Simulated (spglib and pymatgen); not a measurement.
This cell was written in a non-standard basis with a shifted origin.

```cif
data_Al3Cu3Y3
_chemical_formula_sum 'Al3 Cu3 Y3'
_space_group_name_H-M_alt 'P 1'
_space_group_IT_number 1
_cell_length_a 12.15853
_cell_length_b 8.08161
_cell_length_c 8.08161
_cell_angle_alpha 128.518
_cell_angle_beta 90.000
_cell_angle_gamma 138.784
loop_
_space_group_symop_operation_xyz
  'x, y, z'
loop_
_atom_site_label
_atom_site_type_symbol
_atom_site_fract_x
_atom_site_fract_y
_atom_site_fract_z
_atom_site_occupancy
Al1 Al 0.26696 0.28739 0.59625 1
Al2 Al 0.49959 0.98528 0.29414 1
Al3 Al 0.03433 0.28739 0.59625 1
Cu1 Cu 0.60029 0.52002 0.82888 1
Cu2 Cu 0.76696 0.52002 0.32888 1
Cu3 Cu 0.93363 0.52002 0.82888 1
Y1 Y 0.35277 0.69164 0.50050 1
Y2 Y 0.18115 0.93421 0.74307 1
Y3 Y 0.76696 0.93421 0.74307 1
```

Task: Find the space group, the conventional cell and the occupied Wyckoff positions.

Result: Hexagonal, point group -6m2, Pearson symbol hP9; the primitive cell holds 9 atoms. Sites, in one of the equivalent choices of origin:

Space group P-62m (No. 189); a = 7.0197 Å, b = 7.0197 Å, c = 4.0045 Å, α = 90.00°, β = 90.00°, γ = 120.00°

```json
[
 {"atom": "Y", "site": "3g", "symmetry": "m2m", "x": "0.5858", "y": "0.5858", "z": "0.5000"},
 {"atom": "Al", "site": "3f", "symmetry": "m2m", "x": "0.2326", "y": "0.2326", "z": "0.0000"},
 {"atom": "Cu", "site": "2c", "symmetry": "-6..", "x": "0.3333", "y": "0.6667", "z": "0.0000"},
 {"atom": "Cu", "site": "1b", "symmetry": "-62m", "x": "0.0000", "y": "0.0000", "z": "0.5000"}
]
```

The structure is the DFT-relaxed one (GGA, GGA+U or r2SCAN) of Materials Project entry mp-1079361. Analysis: spglib and pymatgen, 0.01 Å.
